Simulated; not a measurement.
An input for the program (WSe2 (P6_3/mmc)):

```yaml
crystal:
  lattice:
    - [3.29, 0.0, 0.0]
    - [-1.645, 2.8492235785, 0.0]
    - [0.0, 0.0, 12.97]
  atoms:
    - { symbol: W, position: [0.3333333333, 0.6666666667, 0.25] }
    - { symbol: W, position: [0.6666666667, 0.3333333333, 0.75] }
    - { symbol: Se, position: [0.3333333333, 0.6666666667, 0.621] }
    - { symbol: Se, position: [0.6666666667, 0.3333333333, 0.121] }
    - { symbol: Se, position: [0.3333333333, 0.6666666667, 0.879] }
    - { symbol: Se, position: [0.6666666667, 0.3333333333, 0.379] }
kpoints:
  mp_grid: { grid: [6, 6, 2] }
hamiltonian:
  xc: pbe
scf:
  occupations: { method: fixed }
gw:
  n_empty_bands: 197
  ecut_chi: 150
  qp_bands: [v1, c1]
  qp_kpoints: []
  bse:
    transition_bands: [v12, c6]
    qp_source: scissors
    spin: singlet
    broadening: 0.05
    e_max: 8
    de: 0.05
    n_excitons: 12
    scissors: 0.421
```

The database entry behind the starting cell differs from later determinations by our own check (a about 0.2 % long), so it need not match the best structure at ambient conditions.

```sh
dft run input.yaml --threads 3 --pin off --max-ram 92160MiB --backend cuda --events-out ev --progress --plain --runs-dir out --devices 1 --max-vram 13GiB
```

Q: How long will it take on 1 × NVIDIA H100 80GB HBM3 (shared by 6 runs) with 3 threads of AMD EPYC 7R13 (Zen 3), shared host, and how much memory?

It took 29 s; on shared hardware allow 15 s to 58 s. Peak host memory was 2.0 GiB. The sizes that set the cost: 2419 plane waves a state, 14 irreducible k points, 243 bands summed, 523 plane waves in the screening, 5220 rows in the electron-hole matrix and 6 SCF cycles.

The kernel grows as the square of the matrix size, and full diagonalisation as its cube.

[Paths, hosts, dates, memory and timing lines, banners, echoed tables and standing remarks are left out of the program output.]

[Logs are printed without paths, hosts, clocks, repeated set-up lines and the standing remarks that a program may print on its own settings, such as how far it seeks lower states.]

[Runs of the session that timed out or met a known fault of the program may be left out.]

[Cells called generated may have been cut or substituted from an entry of the Crystallography Open Database or the Materials Project.]

[Hosts, paths, dates, database ids (printed as entryN), source tags and the programs' standing remarks are cut or masked in the printed files.]
